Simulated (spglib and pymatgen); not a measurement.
# Y$_{2}$CoGe$_{6}$: one structure

An unreduced description of a crystal follows.

```
Y2CoGe6
1.0
    3.33214    -5.38433    -8.91703
    7.21246    -4.91296    -7.75165
   10.13801   -13.33429   -14.08647
Co Ge Y
1 6 2
Cartesian
  4.93286  -5.94360  -7.47588
  5.59930  -7.41391  -9.10020
 14.92749 -16.99456 -22.00850
  9.13509  -8.73148 -13.20216
  9.86474 -10.34122 -14.98052
 14.19158 -15.37101 -20.21489
 16.41056 -20.26650 -25.62319
 10.37357 -13.43080 -15.42508
 11.60000 -14.16953 -19.20986
```

Determine the space group and list the independent atoms.

Orthorhombic, point group mm2, Pearson symbol oS18; the primitive cell holds 9 atoms. Sites, in one of the equivalent choices of origin:

Space group Amm2 (No. 38); a = 4.079 Å, b = 4.007 Å, c = 21.503 Å, α = β = γ = 90.00°

| atom | site | symmetry | x | y | z |
|---|---|---|---|---|---|
| Y | 2b | mm2 | 0.5000 | 0.5000 | 0.7226 |
| Y | 2b | mm2 | 0.5000 | 0.5000 | 0.3861 |
| Co | 2a | mm2 | 0.0000 | 0.0000 | 0.4455 |
| Ge | 2b | mm2 | 0.5000 | 0.5000 | 0.9999 |
| Ge | 2b | mm2 | 0.5000 | 0.5000 | 0.1165 |
| Ge | 2a | mm2 | 0.0000 | 0.0000 | 0.0009 |
| Ge | 2a | mm2 | 0.0000 | 0.0000 | 0.1185 |
| Ge | 2a | mm2 | 0.0000 | 0.0000 | 0.3390 |
| Ge | 2a | mm2 | 0.0000 | 0.0000 | 0.7639 |

The structure is the DFT-relaxed one (GGA, GGA+U or r2SCAN) of Materials Project entry mp-1206790. (spglib and pymatgen; tolerance 0.01 Å.)
